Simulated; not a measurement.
## A series of runs on ZnSe (F-43m, 2 atoms in the cell)

```yaml
crystal:
  lattice:
    - [0.00000, 2.83244, 2.83244]
    - [2.83244, 0.00000, 2.83244]
    - [2.83244, 2.83244, 0.00000]
  atoms:
    - { symbol: Zn, position: [0.00000, 0.00000, 0.00000] }
    - { symbol: Se, position: [0.75000, 0.75000, 0.75000] }
```

Base run A: PBE, PAW files, self-consistent single point.

Its settings: basis.ecutwfc = 420 eV; kpoints.mp_grid.grid = 5 5 5; hamiltonian.xc = pbe; hamiltonian.pseudopotentials = {kind: paw} (the program's default PAW files); scf.occupations.method = fixed.

The starting cell comes from a database of computed structures (which also holds hypothetical and non-ambient phases and stackings), without a prior relaxation at this level. The program's pressure includes its estimate of the finite-basis (Pulay) stress.

Total energies depend on the potentials, the functional and any Hubbard or dispersion term, so they are compared only between runs that share all of them.

Runs:
- B: hamiltonian.pseudopotentials: {kind: paw} (the program's default PAW files) → {kind: paw_fr}; magnetization.noncollinear: default → true; magnetization.spin_orbit: default → true [PBE with spin-orbit coupling]
- C: hamiltonian.pseudopotentials: {kind: paw} (the program's default PAW files) → {kind: paw_fr}; magnetization.noncollinear: default → true; magnetization.spin_orbit: default → false
- D: hamiltonian.xc: pbe → lda; hamiltonian.pseudopotentials: {kind: paw} (the program's default PAW files) → {kind: paw_fr}; magnetization.noncollinear: default → true; magnetization.spin_orbit: default → true [LDA (PW92) with spin-orbit coupling]

```
run  pressure (GPa)  gap on the mesh (eV)
---  --------------  --------------------
A              2.29                 1.286
B              2.29                 1.161
C              2.29                 1.286
D             -3.23                 0.898
```

Run B against A: The pressure stays at 2.29 GPa and the gap on the mesh goes from 1.286 to 1.161 eV.

Run D against A: The pressure goes from 2.29 to -3.23 GPa and the gap on the mesh goes from 1.286 to 0.898 eV.

Keys are those of the program.
